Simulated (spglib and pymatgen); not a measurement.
An unreduced description of a crystal follows.

```yaml
crystal:
  lattice:
    - [0.00000, -5.34580, 32.04724]
    - [-5.34580, 0.00000, 32.04724]
    - [2.67290, -8.01870, 16.02362]
  atoms:
    - { symbol: As, position: [0.97336, 0.70589, 0.37156] }
    - { symbol: As, position: [0.97716, 0.37129, 0.70236] }
    - { symbol: Cu, position: [0.71876, 0.62409, 0.20796] }
    - { symbol: Cu, position: [0.47526, 0.53859, 0.03696] }
    - { symbol: Cu, position: [0.21876, 0.12409, 0.20796] }
    - { symbol: Cu, position: [0.23176, 0.45309, 0.86596] }
    - { symbol: Cu, position: [0.73176, 0.95309, 0.86596] }
    - { symbol: Cu, position: [0.47336, 0.20589, 0.37156] }
    - { symbol: Cu, position: [0.47716, 0.87129, 0.70236] }
    - { symbol: Cu, position: [0.22526, 0.78859, 0.53696] }
    - { symbol: Cu, position: [0.72526, 0.28859, 0.53696] }
    - { symbol: S, position: [0.10736, 0.65989, 0.78156] }
    - { symbol: S, position: [0.52596, 0.87209, 0.17836] }
    - { symbol: S, position: [0.60416, 0.49389, 0.45016] }
    - { symbol: S, position: [0.84716, 0.91529, 0.28836] }
    - { symbol: S, position: [0.15396, 0.29529, 0.07596] }
    - { symbol: S, position: [0.84776, 0.25629, 0.94676] }
    - { symbol: S, position: [0.85416, 0.57809, 0.61856] }
    - { symbol: S, position: [0.09116, 0.00169, 0.46056] }
    - { symbol: S, position: [0.37336, 0.73069, 0.94676] }
    - { symbol: S, position: [0.35156, 0.08069, 0.61856] }
    - { symbol: S, position: [0.59736, 0.16589, 0.78956] }
    - { symbol: S, position: [0.34916, 0.41329, 0.28836] }
    - { symbol: Sb, position: [0.97526, 0.03859, 0.03696] }
```

What is the symmetry of this crystal? Give space group, standard cell and sites.

Tetragonal, point group -42m, Pearson symbol tI48; the primitive cell holds 24 atoms. Sites, in one of the equivalent choices of origin:

Space group I-42m (No. 121); a = 5.3458 Å, b = 5.3458 Å, c = 32.0472 Å, α = 90.00°, β = 90.00°, γ = 90.00°

```json
[
 {"atom": "Cu", "site": "4d", "symmetry": "-4..", "x": "0.0000", "y": "0.5000", "z": "0.2500"},
 {"atom": "Cu", "site": "8h", "symmetry": "2..", "x": "0.0000", "y": "0.5000", "z": "0.0855"},
 {"atom": "Cu", "site": "4e", "symmetry": "2.mm", "x": "0.0000", "y": "0.0000", "z": "0.1673"},
 {"atom": "Cu", "site": "2b", "symmetry": "-42m", "x": "0.0000", "y": "0.0000", "z": "0.5000"},
 {"atom": "Sb", "site": "2a", "symmetry": "-42m", "x": "0.0000", "y": "0.0000", "z": "0.0000"},
 {"atom": "As", "site": "4e", "symmetry": "2.mm", "x": "0.0000", "y": "0.0000", "z": "0.3327"},
 {"atom": "S", "site": "8i", "symmetry": "..m", "x": "0.2487", "y": "0.2487", "z": "0.2908"},
 {"atom": "S", "site": "8i", "symmetry": "..m", "x": "0.2490", "y": "0.2490", "z": "0.1257"},
 {"atom": "S", "site": "8i", "symmetry": "..m", "x": "0.2372", "y": "0.2372", "z": "0.4549"}
]
```

The structure is the DFT-relaxed one (GGA, GGA+U or r2SCAN) of Materials Project entry mp-1225890. Worked out with spglib and pymatgen to 0.01 Å.
